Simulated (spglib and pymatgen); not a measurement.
```cif
data_Br6PdSe2
_chemical_formula_sum 'Pd1 Se2 Br6'
_space_group_name_H-M_alt 'P-1'
_space_group_IT_number 2
_space_group_name_Hall '-P 1'
_cell_length_a 4.72992
_cell_length_b 7.26436
_cell_length_c 9.01512
_cell_angle_alpha 105.170
_cell_angle_beta 96.501
_cell_angle_gamma 93.919
loop_
_space_group_symop_operation_xyz
  'x, y, z'
  '-x, -y, -z'
loop_
_atom_site_label
_atom_site_type_symbol
_atom_site_symmetry_multiplicity
_atom_site_Wyckoff_symbol
_atom_site_fract_x
_atom_site_fract_y
_atom_site_fract_z
_atom_site_occupancy
Pd1 Pd 1 g 0.00000 0.50000 0.50000 1
Se1 Se 2 i 0.67472 0.27888 0.29479 1
Br1 Br 2 i 0.31797 0.63813 0.35072 1
Br2 Br 2 i 0.75065 0.32623 0.05545 1
Br3 Br 2 i 0.91311 0.00103 0.28382 1
```

Problem. Which lines does a powder of this crystal give with Fe Kα radiation (λ = 1.93735 Å)?

Solution. Simulated powder pattern, Fe Kα, λ = 1.93735 Å (kinematic, ideal powder, no thermal factors, no anomalous dispersion; the 30 strongest lines at most, above 1 %, up to 2θ = 90°):

```
2θ (°)  d (Å)  I/Imax (%)       hkl
------  -----  ----------  --------
12.90   8.620          51     (001)
15.97   6.975          46     (010)
17.61   6.328          46  (0 -1 1)
25.64   4.366          35  (-1 0 1)
26.58   4.214          10  (0 -1 2)
27.46   4.081          53  (1 -1 0)
30.26   3.712         100     (110)
34.26   3.288          47     (012)
36.01   3.134          13     (111)
37.36   3.025          38  (1 -1 2)
38.43   2.943          98  (1 -2 0)
38.80   2.916          11  (1 -2 1)
39.40   2.873          25     (003)
43.50   2.614          73  (1 1 -3)
45.29   2.516          29     (112)
48.96   2.338          11  (-2 0 1)
49.25   2.325          21     (030)
50.10   2.288          13  (2 -1 0)
52.04   2.208          12  (1 -3 1)
54.68   2.109          23  (0 -3 3)
56.80   2.037          11     (113)
58.42   1.985          11  (2 -1 2)
58.76   1.975          12  (1 2 -4)
62.66   1.863          13     (104)
62.92   1.856          17     (220)
63.94   1.830          22  (-2 1 3)
66.06   1.777          11  (2 2 -3)
69.75   1.694          12  (-1 0 5)
75.52   1.582          12  (0 -4 4)
75.53   1.582          10     (140)
```

Coordinates from mp-29496 of the Materials Project (computed, not measured). Analysis: spglib and pymatgen, 0.01 Å.
